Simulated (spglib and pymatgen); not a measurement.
Simulated powder pattern, Cu Kα, λ = 1.54184 Å (kinematic, ideal powder, no thermal factors, no anomalous dispersion; the 14 strongest lines at most, above 1 %, up to 2θ = 90°):

```tsv
2θ (°)	I/Imax (%)
32.95	100
36.66	14
36.71	38
41.17	49
41.22	39
57.15	15
57.22	21
59.64	9.2
62.90	17
66.04	26
75.78	12
75.84	6.9
80.95	14
83.70	6.8
```

Task: Pick the candidate that matches the pattern.
A. TlBr, Pm-3m (No. 221), a = b = c = 3.9999 Å, α = β = γ = 90.00°
B. Tl2Pt, I4/mcm (No. 140), a = b = 6.9329 Å, c = 5.6518 Å, α = β = γ = 90.00°
C. PtS2, P-3m1 (No. 164), a = b = 3.5487 Å, c = 5.5971 Å, α = β = 90.00°, γ = 120.00°
D. TlI, Cmcm (No. 63), a = 4.6755 Å, b = 13.0882 Å, c = 5.2437 Å, α = β = γ = 90.00°

Result: B, Tl2Pt, I4/mcm (No. 140), a = b = 6.9329 Å, c = 5.6518 Å, α = β = γ = 90.00°

Other candidates: TlI, DFT-relaxed, Materials Project mp-22858; TlBr, DFT-relaxed, Materials Project mp-22875; PtS2, DFT-relaxed, Materials Project mp-762.

Coordinates from mp-571160 of the Materials Project (computed, not measured). (spglib and pymatgen; tolerance 0.01 Å.)
